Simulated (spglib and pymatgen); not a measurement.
# Nb3B4: one structure

```
Nb3B4
1.0
   -1.57763     1.65838     7.07758
    1.57763    -1.65838     7.07758
    1.57763     1.65838    -7.07758
Nb B
3 4
Direct
  0.18476   0.68476   0.50000
  0.81524   0.31524   0.50000
  0.00000   0.00000   0.00000
  0.43557   0.43557   0.00000
  0.56443   0.56443   0.00000
  0.36766   0.86766   0.50000
  0.63234   0.13234   0.50000
```

Question: Compute the reciprocal basis b1, b2, b3 (a_i·b_j = 2π δ_ij).

Answer: rows in 1/Å:
```
0.0000  1.8944  0.4439
1.9913  0.0000  0.4439
1.9913  1.8944  0.0000
```

Zone volume 3.349 Å⁻³.

Question: Reduce the Γ-centred 10×10×10 Monkhorst–Pack mesh by symmetry and time reversal: how many points are left?

Answer: 171 of 1000.

Coordinates from mp-10255 of the Materials Project (computed, not measured). Analysis: spglib and pymatgen, 0.01 Å.
